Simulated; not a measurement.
# The stack of 2H-WS2 under Ta2COF MXene, shifted by a third of the diagonal between two gates, part 2 of 3

How do the bands of the stack of 2H-WS2 under Ta2COF MXene, shifted by a third of the diagonal follow a displacement field between two gates?

Plane-wave DFT, PBE-D3(BJ), built-in PAW (the session's first sound run).

So far. Step 2 (Relaxing the slab): The lattice constant a goes from 3.203 to 3.136 Å.

**3. Gated layer, displacement field 0**

The slab is cut off from its images along the normal. Two sheets of opposite charge stand for the gates, so the stack stays neutral in a displacement field; barriers ahead of the sheets keep electrons from leaking to them. The uncharged case sets the zero.

The cell differs from the one that the last finished run ended in (c 45.787 → 51.735 Å).

input.yaml reads:

```yaml
crystal:
  lattice:
    - [3.1357704865, 0.0, 0.0]
    - [-1.5678852432, 2.7156569017, 0.0]
    - [0.0, 0.0, 51.735165169]
  atoms:
    - { symbol: S, position: [0.3333333333, 0.6666666667, 0.3962488557] }
    - { symbol: W, position: [0.0, 0.0, 0.426880414] }
    - { symbol: S, position: [0.3333333333, 0.6666666667, 0.4574272275] }
    - { symbol: F, position: [0.6666666667, 0.3333333333, 0.509492325] }
    - { symbol: Ta, position: [0.0, 0.0, 0.5371130391] }
    - { symbol: C, position: [0.3333333333, 0.6666666667, 0.5589700405] }
    - { symbol: Ta, position: [0.6666666667, 0.3333333333, 0.582817705] }
    - { symbol: O, position: [0.0, 0.0, 0.6037511443] }
  periodic: [true, true, false]
  symmetry: { detect: true }
kpoints:
  mp_grid: { grid: [30, 30, 1] }
  band_path:
    path: [[0, 0, 0], [0.5, 0, 0], [0.33333333, 0.33333333, 0], [0, 0, 0]]
    npoints: 16
hamiltonian:
  xc: pbe
  dispersion: d3bj
scf:
  occupations: { method: fermi_dirac, width: 0.02585 }
  convergence: { dr2_threshold: 1.0e-10 }
output:
  forces: true
  eigenvalues: true
  dos: { projected: true, e_range: [-3, 3], de: 0.01 }
  write_potential: true
  write_density: true
  volumetric_format: npy
  elf: true
external_charges:
  - { charge: 0, barrier: 10, axis: 3, height: 35.735, sigma: 0.25 }
  - { charge: 0, barrier: 10, axis: 3, height: 16.0, sigma: 0.25 }
```

On the command line:

```bash
$ dft run input.yaml --threads 4 --pin off --max-ram 6144MiB --backend cpu --events-out ev --progress --plain --runs-dir out
```

Numbers of over 12 decimals in the logs are rounded to 6 here.

The log of the run:

```text
[...]
Crystal: 8 atoms, lattice volume = 440.560 Å³
Basis set: ecut = 420 eV, 8537 PW (Γ), exchange–correlation on 48×48×720 points (8 copies of the dense FFT grid, shifted against one another)
Bands: 43, of which v1, the nominal top of the filled ones, is band 35 counted from 1 (34 counted from 0)
Symmetry: 6 space group operations
[...]
k-points: 91 of 900 (time reversal used)
[...]
SCF iter   1: F=—  HF=-33687.933109 eV  |F-HF|=—  |Δ(HF+E_count)|=         —  Δρ=3.29e-3  dr2=7.82e-2  ethr=1.77e-3  ⟨swp⟩=16.5  Hψ=32790  notcnv=0  defer=3
[...]
SCF iter  15: F=-33687.927235 eV  HF=-33687.927235 eV  |F-HF|=8.73e-11  |Δ(HF+E_count)|=  1.46e-10  Δρ=2.71e-8  dr2=1.38e-11  ethr=1.00e-12  ⟨swp⟩=10.6  Hψ=28696  notcnv=0
SCF 1 converged in 15 iterations: F = -33687.927235 eV  dr2 = 1.38e-11
[...]
NSCF: frozen V_eff on 49 k-points
[...]
SCF converged after 15 iterations
Free energy (F): -33687.927235 eV
[...]
Internal energy: -33687.923412 eV  (E = F + TS)
E sigma→0 (E₀):  -33687.925324 eV
Entropy (-TS):   -0.003824 eV (-0.478 meV/atom)
Fermi energy:    -4.967533 eV
[...]
--- Forces (eV/Å), atoms and charges each counted from 1 ---
  atom   1  S      0.00000000     0.00000000    -0.00017887
  atom   2  W      0.00000000    -0.00000000     0.00102790
  atom   3  S      0.00000000     0.00000000    -0.00013241
  atom   4  F      0.00000000    -0.00000000    -0.00742143
  atom   5  Ta    -0.00000000     0.00000000     0.06016528
  atom   6  C      0.00000000    -0.00000000    -0.01575013
  atom   7  Ta    -0.00000000     0.00000000    -0.04183421
  atom   8  O     -0.00000000     0.00000000     0.00431259
  external charge   1     0.00000000     0.00000000     0.00002927
  external charge   2     0.00000000     0.00000000    -0.00021633
  max |Σ_I F_I| component, the external charges' with the atoms': 1.66e-6 eV/Å
--- Band table (eV; the first three rows and the last of 91) ---
  k-point 0: bands = [... 31 lower, -7.8280, -6.5098, -5.8040, -5.8040, -5.0595, -3.3209, -3.3209, -3.2423, ... 4 higher]
  k-point 1: bands = [... 31 lower, -7.7882, -6.5154, -5.8414, -5.7794, -5.0397, -3.3563, -3.3244, -3.2834, ... 4 higher]
  k-point 2: bands = [... 31 lower, -7.7146, -6.5362, -5.9411, -5.7060, -4.9981, -3.4938, -3.4038, -3.2831, ... 4 higher]
  k-point 90: bands = [... 31 lower, -8.8133, -6.3115, -5.2041, -4.8568, -4.2882, -4.0819, -3.0634, -2.7090, ... 4 higher]
```

It took 77 s on 4 threads of AMD EPYC 9R45, shared host; peak memory 1.7 GiB.

Reading the cycles: dr2 is the Hartree energy of the density residual (eV), the measure of convergence; HF is the Harris–Foulkes estimate of the energy, which meets the free energy F at convergence.

This step gave:

```
energy at zero smearing                                                             : -33687.9253 eV
potential beyond the upper barrier and gate, less the barrier, from the Fermi level : 5.624 eV
```

Running mean over a fixed 2.7 Å (it still follows the layers) of the planar mean; beyond a gate it holds the 10 eV model barrier. Electron's electrostatic potential energy less the Fermi level against z:

| z (Å) | electron's electrostatic potential energy less the Fermi level (eV) |
| --- | --- |
| 4 | 14.3 |
| 6 | 14.3 |
| 8 | 14.3 |
| 10 | 14.3 |
| 12 | 14.3 |
| 14 | 14.3 |
| 16 | 9.31 |
| 18 | 4.14 |
| 20 | -3.40 |
| 22 | -12.3 |
| 24 | -4.40 |
| 26 | -2.43 |
| 28 | -12.9 |
| 30 | -13.1 |
| 32 | -0.251 |
| 34 | 5.64 |
| 36 | 11.6 |
| 38 | 15.6 |
| 40 | 15.6 |
| 42 | 15.6 |
| 44 | 15.6 |
| 46 | 15.6 |

The density of states has structure finer than the step of the table below, so its rows give means over 0.1 eV, whole bins alone (the curve runs from -3 to 1.63 eV). Peaks (eV: height): -2.25: 4.50, -2.10: 5.36, 0.89: 5.02, 1.12: 4.55, 1.33: 6.88, 1.47: 7.74, 1.60: 7.37.

The density of states by energy, zero at the Fermi level; means over each step:

```
energy (eV)  density of states (states/eV a cell)
       -2.9                                  2.03
       -2.8                                  2.09
       -2.7                                  2.84
       -2.6                                  1.73
       -2.5                                  1.01
       -2.4                                  1.43
       -2.3                                  2.71
       -2.2                                  3.20
       -2.1                                  3.95
       -2.0                                  3.74
       -1.9                                  3.31
       -1.8                                  2.99
       -1.7                                  2.81
       -1.6                                  2.82
       -1.5                                  1.98
       -1.4                                  1.84
       -1.3                                  1.79
       -1.2                                  1.75
       -1.1                                  1.13
       -1.0                                 0.959
       -0.9                                 0.828
       -0.8                                  1.36
       -0.7                                  2.04
       -0.6                                  1.56
       -0.5                                  1.25
       -0.4                                  1.19
       -0.3                                  1.02
       -0.2                                 0.904
       -0.1                                  1.13
        0.0                                  1.85
        0.1                                  1.96
        0.2                                  1.47
        0.3                                  1.25
        0.4                                  1.16
        0.5                                  1.12
        0.6                                  1.68
        0.7                                  2.39
        0.8                                  1.95
        0.9                                  4.04
        1.0                                  3.45
        1.1                                  3.56
        1.2                                  2.97
        1.3                                  4.86
        1.4                                  5.18
        1.5                                  6.59
```

Projected DOS per atom over height of the atomic layer and energy from the Fermi level. Layers: S W S F Ta C Ta O from below.

Values in states/eV, 22 rows by 8 columns, each cell a mean:
```
0.83 2.77 0.67 0.07 1.01 0.09 0.55 0.04
0.66 2.28 0.65 0.05 0.68 0.05 0.22 0.02
0.40 1.49 0.37 0.06 0.65 0.05 0.18 0.02
0.52 1.42 0.46 0.07 0.65 0.04 0.18 0.02
0.25 0.72 0.24 0.06 0.60 0.03 0.17 0.02
0.01 0.03 0.02 0.07 0.69 0.04 0.21 0.03
0.00 0.01 0.01 0.09 0.81 0.05 0.27 0.05
0.00 0.01 0.00 0.11 1.05 0.09 0.43 0.14
0.00 0.00 0.00 0.06 0.59 0.05 0.24 0.06
0.00 0.00 0.00 0.06 0.62 0.05 0.30 0.07
0.00 0.00 0.00 0.07 0.79 0.06 0.49 0.11
0.00 0.00 0.00 0.06 0.69 0.07 0.47 0.11
0.00 0.00 0.00 0.05 0.47 0.06 0.27 0.09
0.00 0.00 0.00 0.09 0.84 0.11 0.42 0.19
0.04 0.25 0.04 0.07 0.69 0.11 0.37 0.24
0.19 0.87 0.20 0.06 0.60 0.11 0.35 0.31
0.25 1.07 0.26 0.04 0.53 0.13 0.35 0.43
0.38 1.38 0.39 0.02 0.43 0.14 0.34 0.59
0.49 1.79 0.50 0.00 0.00 0.00 0.00 0.00
0.22 0.66 0.22 0.00 0.00 0.00 0.00 0.00
1.04 0.34 1.00 0.01 0.01 0.00 0.00 0.00
0.85 0.33 0.83 0.00 0.00 0.00 0.00 0.00
```
Columns: height of the atomic layer (Å) from 20.5 to 31.2 (not evenly spaced); rows upwards: energy from the Fermi level (eV) from -2.98 to 1.62.

Electronic bands along the path, in eV, zero at the Fermi level:

```
  point  band 31  band 32  band 33  band 34  band 35  band 36  band 37  band 38
      Γ    -2.86    -2.86    -1.54    -0.84    -0.84    -0.09     1.65     1.65
halfway    -3.24    -3.07    -2.30    -1.81     0.22     0.48     0.93     1.27
      M    -3.60    -2.51    -2.32    -2.12     1.61     1.71     2.09     2.53
halfway    -3.96    -3.60    -1.78    -1.51     1.05     1.37     1.76     2.31
      K    -4.27    -3.85    -1.34    -0.24     0.11     0.68     0.89     1.90
halfway    -3.58    -2.75    -2.24    -1.15    -0.88     0.62     1.45     1.56
      Γ    -2.86    -2.86    -1.54    -0.84    -0.84    -0.09     1.65     1.65
```

Force by atom:

```
atom  x (eV/Å)  y (eV/Å)  z (eV/Å)    size
  S1    0.0000    0.0000   -0.0002  0.0002
  W2    0.0000    0.0000    0.0010  0.0010
  S3    0.0000    0.0000   -0.0001  0.0001
  F4    0.0000    0.0000   -0.0074  0.0074
 Ta5    0.0000    0.0000    0.0602  0.0602
  C6    0.0000    0.0000   -0.0158  0.0158
 Ta7    0.0000    0.0000   -0.0418  0.0418
  O8    0.0000    0.0000    0.0043  0.0043
```

Valence density in the ca plane at fractional y = 1.000, with atoms of W and Ta and O within 0.2 Å of it. It is the smooth field of the valence electrons, not physical close to the nuclei.

Values in e/Å³, 5 rows by 16 columns, each cell a mean:
```
1.3 0.1 0.0 0.0 1.4 3.5 0.5 0.3 2.8 1.0 0.0 0.0 0.0 0.0 0.0 0.0
0.5 0.3 0.1 0.1 0.3 0.7 0.5 0.5 0.4 0.1 0.0 0.0 0.0 0.0 0.0 0.0
0.4 0.4 0.1 0.2 0.2 0.3 0.5 0.7 0.3 0.0 0.0 0.0 0.0 0.0 0.0 0.0
0.6 0.3 0.0 0.1 0.5 1.4 0.4 0.4 0.7 0.3 0.0 0.0 0.0 0.0 0.0 0.0
1.6 0.1 0.0 0.0 1.7 3.9 0.6 0.3 4.0 1.5 0.0 0.0 0.0 0.0 0.0 0.0
```
Columns run along c (16.0 Å, from fractional 0.44 to 0.75 of the cell), rows up along a (3.1 Å). Atoms in or near the plane, at fractional coordinates: Ta at (0.54, 0.00), O at (0.60, 0.00).

ELF in the ca plane at fractional y = 1.000, with atoms of W and Ta and O within 0.2 Å of it. It is the smooth field of the valence electrons, not physical close to the nuclei.

Values, 5 rows by 16 columns, each cell a mean:
```
0.39 0.22 0.03 0.04 0.41 0.56 0.29 0.24 0.70 0.73 0.16 0.00 0.00 0.00 0.00 0.00
0.46 0.65 0.16 0.24 0.18 0.31 0.47 0.19 0.34 0.32 0.03 0.00 0.00 0.00 0.00 0.00
0.59 0.77 0.23 0.38 0.24 0.35 0.55 0.26 0.13 0.06 0.00 0.00 0.00 0.00 0.00 0.00
0.40 0.53 0.11 0.15 0.21 0.42 0.40 0.18 0.51 0.49 0.07 0.00 0.00 0.00 0.00 0.00
0.42 0.15 0.01 0.03 0.47 0.46 0.29 0.27 0.64 0.76 0.19 0.00 0.00 0.00 0.00 0.00
```
Columns run along c (16.0 Å, from fractional 0.44 to 0.75 of the cell), rows up along a (3.1 Å). Atoms in or near the plane, at fractional coordinates: Ta at (0.54, 0.00), O at (0.60, 0.00).

Electrostatic potential energy in the ca plane at fractional y = 1.000, with atoms of W and Ta and O within 0.2 Å of it. With pseudopotentials it is smooth inside the atoms' cores, unlike the true potential.

Ten even steps from '0' (-67 eV) to '9' (1 eV), each cell a mean:
```
99999851002689999999874000478998622699999999
99999874235889999999986434688888877999999999
99988887778888899999988777888777789999999999
99987888888877899999998888888766789999999999
99988888888888899999998888888766789999999999
99998886557888999999987656788877889999999999
99999862003789999999875212588888744899999999
99999840001689999999873000378998511599999999
```
Columns run along c (16.0 Å, from fractional 0.37 to 0.68 of the cell; values clipped at the 3rd and 97th percentile), rows up along a (3.1 Å). Atoms in or near the plane, at fractional coordinates: W at (0.43, 0.00), Ta at (0.54, 0.00), O at (0.60, 0.00).

There is no gap.

**4. Gated layer, displacement field 1.81 V/nm**

Edit input.yaml of step 3 so:

```diff
@@ -30,3 +30,2 @@
   eigenvalues: true
-  dos: { projected: true, e_range: [-3, 3], de: 0.01 }
   write_potential: true
@@ -34,5 +33,6 @@
   volumetric_format: npy
-  elf: true
 external_charges:
   - { charge: 0, barrier: 10, axis: 3, height: 35.735, sigma: 0.25 }
+  - { charge: -0.008516, axis: 3, height: 37.235, sigma: 0.5 }
   - { charge: 0, barrier: 10, axis: 3, height: 16.0, sigma: 0.25 }
+  - { charge: 0.008516, axis: 3, height: 14.5, sigma: 0.5 }
```

The log of the run:

```text
[...]
Crystal: 8 atoms, lattice volume = 440.560 Å³
Basis set: ecut = 420 eV, 8537 PW (Γ), exchange–correlation on 48×48×720 points (8 copies of the dense FFT grid, shifted against one another)
Bands: 43, of which v1, the nominal top of the filled ones, is band 35 counted from 1 (34 counted from 0)
Symmetry: 6 space group operations
[...]
k-points: 91 of 900 (time reversal used)
[...]
SCF iter   1: F=—  HF=-33693.470065 eV  |F-HF|=—  |Δ(HF+E_count)|=         —  Δρ=5.80e-2  dr2=2.29e1  ethr=3.10e-3  ⟨swp⟩=15.5  Hψ=32302  notcnv=0
[...]
SCF iter  17: F=-33687.907353 eV  HF=-33687.907353 eV  |F-HF|=8.22e-10  |Δ(HF+E_count)|=   4.34e-9  Δρ=5.56e-8  dr2=1.55e-11  ethr=1.00e-12  ⟨swp⟩=30.2  Hψ=45901  notcnv=0
SCF 1 converged in 17 iterations: F = -33687.907353 eV  dr2 = 1.55e-11
[...]
SCF converged after 17 iterations
Free energy (F): -33687.907353 eV
[...]
Internal energy: -33687.903493 eV  (E = F + TS)
E sigma→0 (E₀):  -33687.905423 eV
Entropy (-TS):   -0.003859 eV (-0.482 meV/atom)
Fermi energy:    -4.896871 eV
[...]
--- Forces (eV/Å), atoms and charges each counted from 1 ---
  atom   1  S      0.00000000    -0.00000000     0.00269108
  atom   2  W      0.00000000    -0.00000000    -0.00945663
  atom   3  S      0.00000000    -0.00000000     0.00966501
  atom   4  F      0.00000000     0.00000000    -0.06558733
  atom   5  Ta    -0.00000000     0.00000000     0.10939783
  atom   6  C      0.00000000    -0.00000000    -0.02655430
  atom   7  Ta    -0.00000000     0.00000000     0.03975486
  atom   8  O     -0.00000000    -0.00000000    -0.05966170
  external charge   1     0.00000000     0.00000000     0.00002337
  external charge   2     0.00000000     0.00000000    -0.00077081
  external charge   3     0.00000000     0.00000000    -0.00026978
  external charge   4     0.00000000     0.00000000     0.00077029
  max |Σ_I F_I| component, the external charges' with the atoms': 1.89e-6 eV/Å
--- Band table (eV; the first three rows and the last of 91) ---
  k-point 0: bands = [... 31 lower, -7.9943, -6.6745, -5.7302, -5.7302, -4.9856, -3.4883, -3.4883, -3.3782, ... 4 higher]
  k-point 1: bands = [... 31 lower, -7.9541, -6.6799, -5.7682, -5.7057, -4.9651, -3.5123, -3.4519, -3.4494, ... 4 higher]
  k-point 2: bands = [... 31 lower, -7.8799, -6.7003, -5.8688, -5.6328, -4.9225, -3.6183, -3.5689, -3.4506, ... 4 higher]
  k-point 90: bands = [... 31 lower, -8.9807, -6.4774, -5.1370, -4.7894, -4.4540, -4.0116, -3.2209, -2.6402, ... 4 higher]
```

Run time: 72 s. Hardware: 4 threads; peak memory 1.7 GiB; 4.1 min of CPU time.

Numbers from this step:

```yaml
energy_at_zero_smearing: -33687.9054 eV
potential_beyond_the_upper_barrier_and_gate_less_the_barrier_from_the_fermi_level: 6.624 eV
```

The electronic bands at the labelled points (eV, zero at the Fermi level):

| point | band 31 | band 32 | band 33 | band 34 | band 35 | band 36 | band 37 | band 38 |
| --- | --- | --- | --- | --- | --- | --- | --- | --- |
| Γ | -3.10 | -3.10 | -1.78 | -0.83 | -0.83 | -0.09 | 1.41 | 1.41 |
| halfway | -3.48 | -3.31 | -2.54 | -1.81 | 0.21 | 0.48 | 0.71 | 1.03 |
| M | -3.74 | -2.74 | -2.56 | -2.10 | 1.48 | 1.60 | 1.86 | 2.46 |
| halfway | -3.95 | -3.83 | -2.01 | -1.50 | 1.04 | 1.13 | 1.76 | 2.13 |
| K | -4.24 | -4.08 | -1.58 | -0.24 | 0.11 | 0.44 | 0.89 | 1.68 |
| halfway | -3.63 | -2.99 | -2.48 | -1.15 | -0.88 | 0.39 | 1.27 | 1.41 |
| Γ | -3.10 | -3.10 | -1.78 | -0.83 | -0.83 | -0.09 | 1.41 | 1.41 |

Force by atom:

| atom | x (eV/Å) | y (eV/Å) | z (eV/Å) | size |
| --- | --- | --- | --- | --- |
| S1 | 0.000 | 0.000 | 0.003 | 0.003 |
| W2 | 0.000 | 0.000 | -0.009 | 0.009 |
| S3 | 0.000 | 0.000 | 0.010 | 0.010 |
| F4 | 0.000 | 0.000 | -0.066 | 0.066 |
| Ta5 | 0.000 | 0.000 | 0.109 | 0.109 |
| C6 | 0.000 | 0.000 | -0.027 | 0.027 |
| Ta7 | 0.000 | 0.000 | 0.040 | 0.040 |
| O8 | 0.000 | 0.000 | -0.060 | 0.060 |

There is no gap.

Of the bands kept, 2 cross the Fermi level on this path.

**5. Gated layer, displacement field -1.81 V/nm**

Edit input.yaml of step 4 so:

```diff
@@ -35,4 +35,4 @@
   - { charge: 0, barrier: 10, axis: 3, height: 35.735, sigma: 0.25 }
-  - { charge: -0.008516, axis: 3, height: 37.235, sigma: 0.5 }
+  - { charge: 0.008516, axis: 3, height: 37.235, sigma: 0.5 }
   - { charge: 0, barrier: 10, axis: 3, height: 16.0, sigma: 0.25 }
-  - { charge: 0.008516, axis: 3, height: 14.5, sigma: 0.5 }
+  - { charge: -0.008516, axis: 3, height: 14.5, sigma: 0.5 }
```

The log of the run:

```text
[...]
Crystal: 8 atoms, lattice volume = 440.560 Å³
Basis set: ecut = 420 eV, 8537 PW (Γ), exchange–correlation on 48×48×720 points (8 copies of the dense FFT grid, shifted against one another)
Bands: 43, of which v1, the nominal top of the filled ones, is band 35 counted from 1 (34 counted from 0)
Symmetry: 6 space group operations
[...]
k-points: 91 of 900 (time reversal used)
[...]
--- Band table (eV; the first three rows and the last of 91) ---
  k-point 0: bands = [... 31 lower, -7.6568, -6.3404, -5.8887, -5.8887, -5.1442, -3.2990, -3.1507, -3.1507, ... 4 higher]
  k-point 1: bands = [... 31 lower, -7.6174, -6.3464, -5.9254, -5.8640, -5.1252, -3.3668, -3.1707, -3.1142, ... 4 higher]
  k-point 2: bands = [... 31 lower, -7.5443, -6.3680, -6.0235, -5.7901, -5.0846, -3.4659, -3.2276, -3.2108, ... 4 higher]
  k-point 90: bands = [... 31 lower, -8.6408, -6.1409, -5.2817, -4.9351, -4.1630, -4.1174, -2.9350, -2.7551, ... 4 higher]
[key lines of the parts left out:]
SCF converged after 17 iterations
Free energy (F): -33687.929653 eV
Fermi energy:    -5.049353 eV
```

The job ended after 78 s (4 threads; peak memory 1.7 GiB).

Electronic bands along the path, in eV, zero at the Fermi level:

```csv
point,band 31,band 32,band 33,band 34,band 35,band 36,band 37,band 38
Γ,-2.61,-2.61,-1.29,-0.84,-0.84,-0.09,1.75,1.90
halfway,-2.99,-2.82,-2.05,-1.82,0.24,0.48,1.17,1.52
M,-3.34,-2.25,-2.13,-2.07,1.61,1.96,2.33,2.54
halfway,-3.90,-3.35,-1.54,-1.49,1.06,1.62,1.76,2.32
K,-4.30,-3.59,-1.09,-0.23,0.11,0.89,0.93,2.11
halfway,-3.32,-2.50,-1.99,-1.15,-0.89,0.87,1.51,1.78
Γ,-2.61,-2.61,-1.29,-0.84,-0.84,-0.09,1.75,1.90
```

There is no gap.

Of the bands kept, 2 cross the Fermi level on this path.

**6. Gated layer, displacement field 3.62 V/nm**

Edit input.yaml of step 5 so:

```diff
@@ -35,4 +35,4 @@
   - { charge: 0, barrier: 10, axis: 3, height: 35.735, sigma: 0.25 }
-  - { charge: 0.008516, axis: 3, height: 37.235, sigma: 0.5 }
+  - { charge: -0.017031, axis: 3, height: 37.235, sigma: 0.5 }
   - { charge: 0, barrier: 10, axis: 3, height: 16.0, sigma: 0.25 }
-  - { charge: -0.008516, axis: 3, height: 14.5, sigma: 0.5 }
+  - { charge: 0.017031, axis: 3, height: 14.5, sigma: 0.5 }
```

The log of the run:

```text
[...]
Crystal: 8 atoms, lattice volume = 440.560 Å³
Basis set: ecut = 420 eV, 8537 PW (Γ), exchange–correlation on 48×48×720 points (8 copies of the dense FFT grid, shifted against one another)
Bands: 43, of which v1, the nominal top of the filled ones, is band 35 counted from 1 (34 counted from 0)
Symmetry: 6 space group operations
[...]
k-points: 91 of 900 (time reversal used)
[...]
--- Band table (eV; the first three rows and the last of 91) ---
  k-point 0: bands = [... 31 lower, -8.1454, -6.8252, -5.6786, -5.6786, -4.9335, -3.6419, -3.6419, -3.5274, ... 4 higher]
  k-point 1: bands = [... 31 lower, -8.1042, -6.8304, -5.7170, -5.6543, -4.9124, -3.6671, -3.6075, -3.5910, ... 4 higher]
  k-point 2: bands = [... 31 lower, -8.0290, -6.8502, -5.8182, -5.5817, -4.8689, -3.7678, -3.7110, -3.6045, ... 4 higher]
  k-point 90: bands = [... 31 lower, -9.0539, -6.6283, -5.0912, -4.7437, -4.6045, -3.9631, -3.3701, -2.5875, ... 4 higher]
[key lines of the parts left out:]
SCF converged after 19 iterations
Free energy (F): -33687.870252 eV
Fermi energy:    -4.848718 eV
```

Run time: 82 s. Hardware: 4 threads; peak memory 1.7 GiB; 4.5 min of CPU time.

There is no gap.

[end of part 2 of 3]

[Logs are printed without paths, hosts, clocks, repeated set-up lines and the standing remarks that a program may print on its own settings, such as how far it seeks lower states.]

[Hosts, paths, dates, database ids (printed as entryN), source tags and the programs' standing remarks are cut or masked in the printed files.]

[Maps of the electrostatic potential energy from the program leave out the sawtooth potential of an applied field or a dipole correction, so their vacuum need not be flat; planar profiles and work functions include it.]

[The density of states shown here was stored with 400 of the rows of the run's finer table, so its peaks can read low, often by over a quarter, or be missed, and its means over a window can be off by a tenth or more.]
